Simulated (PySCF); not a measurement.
Gas-phase reaction: 2 In(CH3)3.NH3 + 3 C4H10 (isobutane) = 2 In(CH3)3 + 5 C2H6 + 2 CH2NH

Method: PySCF energies plus ideal-gas RRHO corrections (1 bar). † marks an energy on the PBE0/def2-TZVP geometry and frequencies. MP2 freezes the core. All species are closed-shell singlets. In: scalar-relativistic def2 core potential, no spin-orbit coupling. Adducts (In(CH3)3.NH3) have no counterpoise correction, and HF, PBE, BLYP, B3LYP and PBE0 lack dispersion. In(CH3)3.NH3, CH2NH: computed as isolated molecules; such fragments, hydroxides, amides, oligomers or adducts are transient or little studied in the gas. MP2 isn't extrapolated to the basis-set limit.

MP2/def2-TZVPP† gives ΔH°(298 K) = 400 kJ.

Task: What do PBE0/def2-SVP†, ωB97M-V/def2-TZVP†, MP2/def2-SVP† give?

Result: PBE0/def2-SVP†: 384 kJ; ωB97M-V/def2-TZVP†: 367 kJ; MP2/def2-SVP†: 411 kJ. For scale, ΔH°(298 K) is 400 kJ at this level, 367 kJ at ωB97M-V/def2-TZVP†, and runs from 196 to 487 kJ over the 14 levels computed.
